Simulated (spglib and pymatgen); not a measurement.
Space group Fm-3m (No. 225); a = b = c = 9.087 Å, α = β = γ = 90.00°

```tsv
atom	site	symmetry	x	y	z
Ba	8c	-43m	0.2500	0.2500	0.2500
Ba	4b	m-3m	0.5000	0.5000	0.5000
W	4a	m-3m	0.0000	0.0000	0.0000
O	24e	4m.m	0.0000	0.0000	0.2145
```

### Question
What layers does a cut along (111) meet, and what is the surface unit cell?

### Answer
Surface mesh 6.426 Å × 6.426 Å, angle 120.0°, area 35.76 Å². The stacking repeats (up to a lateral shift) every 5.247 Å. Layers (atoms within 0.1 Å grouped), per mesh:

```
layer  height (Å)  atoms  formal charge  gap to next (Å)
-----  ----------  -----  -------------  ---------------
1            0.00     Ba             +2             1.31
2            1.31     Ba             +2             0.19
3            1.50     O3             -6             1.13
4            2.62      W             +6             1.13
5            3.75     O3             -6             0.19
6            3.93     Ba             +2             1.31
```

With formal charges Ba +2, W +6, O -2: every repeat unit of whole layers carries a dipole, Tasker type III (polar); the ideal cut needs charge compensation.

The structure is the DFT-relaxed one (GGA, GGA+U or r2SCAN) of Materials Project entry mp-22086. (spglib and pymatgen; tolerance 0.01 Å.)
